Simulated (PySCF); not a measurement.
Gas-phase reaction: SnS + 5 H₂S ⇌ SnH₄ + 6 SH

Computed with PySCF (xtb for GFN2) and rigid-rotor harmonic-oscillator thermochemistry at 1 bar. † marks an energy on the PBE0/def2-TZVP geometry and frequencies; other levels use their own. MP2 freezes the core. Open shells (unrestricted): SH (multiplicity 2); the rest are closed-shell singlets. GFN2 has no spin-polarisation term. Spin-orbit splitting is ignored; it lowers the true energy and changes the entropy of SH. Sn: scalar-relativistic def2 core potential, no spin-orbit coupling. MP2 isn't extrapolated to the basis-set limit.

GFN2-xTB gives ΔH°(298 K) = 947 kJ.

Q: What do ωB97X-V/def2-TZVP†, MP2/def2-TZVPP†, PBE0/def2-QZVP† give?

A: ωB97X-V/def2-TZVP†: 963 kJ; MP2/def2-TZVPP†: 1033 kJ; PBE0/def2-QZVP†: 978 kJ. For scale, ΔH°(298 K) is 947 kJ at this level, 991 kJ at ωB97M-V/def2-TZVP†, and runs from 591 to 1167 kJ over the 18 levels computed († marks an energy on the PBE0/def2-TZVP geometry).
